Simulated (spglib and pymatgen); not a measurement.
Zr$_{6}$FeTe$_{2}$: a form to analyse

Zr₆FeTe₂: hexagonal, a = 7.8144 Å, b = 7.8144 Å, c = 3.6273 Å, α = 90.00°, β = 90.00°, γ = 120.00°.

### Question
Give the spacings of the planes (2 2 -1) and (0 2 -1) and the angle between them.

### Answer
d(2 2 -1) = 1.720 Å, d(0 2 -1) = 2.474 Å, angle between normals 28.2°; both lie in the zone [012].

### Question
Give the spacings of the planes (0 -2 3) and (132) and the angle between them.

### Answer
d(0 -2 3) = 1.139 Å, d(132) = 1.304 Å, angle between normals 63.2°; both lie in the zone [-13 3 2].

### Question
Give the spacings of the planes (103) and (2 -2 3) and the angle between them.

### Answer
d(103) = 1.190 Å, d(2 -2 3) = 1.139 Å, angle between normals 16.9°; both lie in the zone [6 3 -2].

The structure is the DFT-relaxed one (GGA, GGA+U or r2SCAN) of Materials Project entry mp-9381. Analysis: spglib and pymatgen, 0.01 Å.
